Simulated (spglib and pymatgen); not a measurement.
Space group I4/mcm (No. 140); a = b = 11.625 Å, c = 14.768 Å, α = β = γ = 90.00°

```csv
atom,site,symmetry,x,y,z
Y,8g,2.mm,0.0000,0.5000,0.1465
Y,8h,m.2m,0.3314,0.1686,0.0000
Y,32m,1,0.0678,0.2025,0.1361
Ga,4a,422,0.0000,0.0000,0.2500
Ga,4c,4/m..,0.0000,0.0000,0.0000
Ga,8h,m.2m,0.1176,0.3824,0.0000
Ga,16l,..m,0.3222,0.1778,0.2008
```

Task: How many optical modes are there at Γ, of which symmetry, and which show in IR and Raman spectra?

Result: Point group 4/mmm, 40 atoms in the primitive cell, 120 modes. Γ = 8A1g + 7A2g + 6B1g + 8B2g + 14Eg + 5A1u + 10A2u + 8B1u + 4B2u + 18Eu. Acoustic: A2u + Eu. IR active: 9A2u + 17Eu. Raman active: 8A1g + 6B1g + 8B2g + 14Eg. Silent: 7A2g + 5A1u + 8B1u + 4B2u. (Labels as in phonopy's character tables, standard setting.)

Coordinates from mp-1204352 of the Materials Project (computed, not measured). By spglib and pymatgen, symprec 0.01 Å.
